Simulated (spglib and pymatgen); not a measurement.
**CeZnIn: one structure**

Given:

```xyz
6
Lattice="4.7673 0.0000 0.0000 -2.3837 4.1286 0.0000 0.0000 0.0000 7.3659" Properties=species:S:1:pos:R:3 pbc="T T T"
Ce     0.0000     0.0000     3.6829
Ce     0.0000     0.0000     0.0000
Zn     2.3837     1.3762     1.8415
Zn     0.0000     2.7524     5.5244
In     2.3837     1.3762     5.5244
In     0.0000     2.7524     1.8415
```

**Question.** Determine the space group and list the independent atoms.

**Answer.** Hexagonal, point group 6/mmm, Pearson symbol hP6; the primitive cell holds 6 atoms. Sites, in one of the equivalent choices of origin:

Space group P6₃/mmc (No. 194); a = b = 4.767 Å, c = 7.366 Å, α = β = 90.00°, γ = 120.00°

```csv
atom,site,symmetry,x,y,z
Ce,2a,-3m.,0.0000,0.0000,0.0000
Zn,2d,-6m2,0.6667,0.3333,0.2500
In,2c,-6m2,0.3333,0.6667,0.2500
```

Structure: Materials Project mp-1006399, relaxed with DFT. (spglib and pymatgen; tolerance 0.01 Å.)
